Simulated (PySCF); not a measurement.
Gas-phase reaction: 2 vinylsilane + NH3 = CH3SiH3 + H3SiNH2 + C3H4 (allene)

Computed with PySCF (xtb for GFN2) and rigid-rotor harmonic-oscillator thermochemistry at 1 bar. † marks an energy on the PBE0/def2-TZVP geometry and frequencies; other levels use their own. MP2 freezes the core. 6-31G* has spherical d functions here. All species are closed-shell singlets. B3LYP is the form with VWN-RPA correlation. H3SiNH2: computed as isolated molecules; such fragments, hydroxides, amides, oligomers or adducts are transient or little studied in the gas. MP2 isn't extrapolated to the basis-set limit; its ΔH°(298 K) is -24.9 kJ in def2-SVP and -27.8 kJ in def2-TZVPP. The harmonic model lacks anharmonicity and excited electronic states, which grow with temperature; levels with a mode under 35 cm⁻¹ are left out. Internal rotation in vinylsilane, CH3SiH3, H3SiNH2 is treated as a harmonic vibration of one conformer, which makes the entropy rough.

| level | ΔE electronic, kJ | ΔH°(298 K), kJ | ΔS°(298 K), J/K | ΔG°(1800 K), kJ |
|---|---|---|---|---|
| B3LYP/def2-TZVP† | -37 | -43 | -3 | -41 |
| GFN2-xTB | -104 | -107 | -12 | -86 |
| HF/6-31G* | -21 | -28 | -1 | -31 |
| HF/def2-TZVP† | -27 | -33 | -3 | -32 |
| M06-2X/def2-TZVP† | -39 | -44 | -3 | -43 |
| MP2/def2-SVP† | -19 | -25 | -3 | -24 |
| PBE/def2-SVP | -36 | -41 | -6 | -35 |
| PBE/def2-TZVP† | -35 | -41 | -3 | -40 |
| PBE0/def2-SVP† | -33 | -39 | -3 | -37 |
| r2SCAN/def2-TZVP† | -39 | -45 | -3 | -43 |
| LDA/def2-TZVP† | -44 | -49 | -3 | -48 |
ΔH° is lowest at GFN2-xTB and highest at MP2/def2-SVP†. No reference value is set beside these.
